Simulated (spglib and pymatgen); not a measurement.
Tb$_{2}$InNi$_{2}$: orthorhombic, a = 3.8605 Å, b = 14.1971 Å, c = 3.7048 Å, α = 90.00°, β = 90.00°, γ = 90.00°.

**Question.** Compute d for (2 -2 3) and (1 2 -1) and their interplanar angle.

**Answer.** d(2 -2 3) = 1.029 Å, d(1 2 -1) = 2.502 Å, angle between normals 105.6°; both lie in the zone [-4 5 6].

**Question.** Give the spacings of the planes (120) and (3 -2 2) and the angle between them.

**Answer.** d(120) = 3.391 Å, d(3 -2 2) = 1.045 Å, angle between normals 50.0°; both lie in the zone [2 -1 -4].

**Question.** Compute d for (301) and (1 -1 1) and their interplanar angle.

**Answer.** d(301) = 1.216 Å, d(1 -1 1) = 2.627 Å, angle between normals 28.9°; both lie in the zone [1 -2 -3].

Coordinates from mp-1068164 of the Materials Project (computed, not measured). By spglib and pymatgen, symprec 0.01 Å.
